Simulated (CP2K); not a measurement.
CP2K 2026.2, DFT, PBE, Gaussian and plane waves, DZVP-MOLOPT bases, GTH-PBE potentials: diamond-structure Si, atoms displaced (Si64), 64 atoms. Basis and mesh were picked for this test and aren't claimed converged.

```yaml
cell: 10.86, 10.86, 10.86 Å; 90, 90, 90°
distance_to_the_nearest_atom: 2.25 to 2.37 Å
task: scf
basis: Si=DZVP-MOLOPT-SR-GTH-q4
GLOBAL/RUN_TYPE: ENERGY_FORCE
GLOBAL/PRINT_LEVEL: LOW
QS/METHOD: GPW
QS/EPS_DEFAULT: 1e-12
MGRID/CUTOFF: 280 Ry
MGRID/REL_CUTOFF: 50 Ry
SCF/SCF_GUESS: ATOMIC
SCF/EPS_SCF: 1e-06
SCF/MAX_SCF: 25
SCF/OT/MINIMIZER: DIIS
SCF/OT/PRECONDITIONER: FULL_SINGLE_INVERSE
SCF/OUTER_SCF/MAX_SCF: 12
SCF/OUTER_SCF/EPS_SCF: 1e-06
GLOBAL/PREFERRED_DIAG_LIBRARY: ELPA (default)
SCF/OT/ALGORITHM: STRICT (default)
SCF/OT/N_HISTORY_VEC: 7 (default)
MGRID/NGRIDS: 4 (default)
basis_functions: 832
```

It runs on a single node (Intel Xeon 6 (Granite Rapids), 96 cores on 1 socket, 2 hardware threads a core, 3 L3 cache groups, 3 NUMA nodes).

Times are wall-clock medians of two to five runs, from launch to exit, with nothing else on the machine. Processes are pinned to neighbouring cores unless said otherwise. Build: conda-forge: MPICH, OpenMP, OpenBLAS, FFTW, ScaLAPACK, ELPA, COSMA, DBCSR on BLAS. Other compilers and libraries give other times. Scratch files lie in a memory file system.

Ways to run it:
- 2 ranks × 16 threads
- 4 ranks × 8 threads
- 32 ranks
- 8 ranks × 4 threads
- 16 ranks × 2 threads

Question: How does the memory of the whole job compare between these ways of running it?

Answer: Most: 32 ranks, 6.9 GiB; least: 2 ranks × 16 threads, 1.6 GiB (peak over all processes, with shared segments and scratch files, sampled up to once a second).

```json
[
 {"way": "2 ranks × 16 threads", "memory in all": "1.6 GiB", "wall time": "15 s"},
 {"way": "4 ranks × 8 threads", "memory in all": "2.0 GiB", "wall time": "13 s"},
 {"way": "8 ranks × 4 threads", "memory in all": "2.8 GiB", "wall time": "12 s"},
 {"way": "16 ranks × 2 threads", "memory in all": "4.0 GiB", "wall time": "11 s"},
 {"way": "32 ranks", "memory in all": "6.9 GiB", "wall time": "11 s"}
]
```
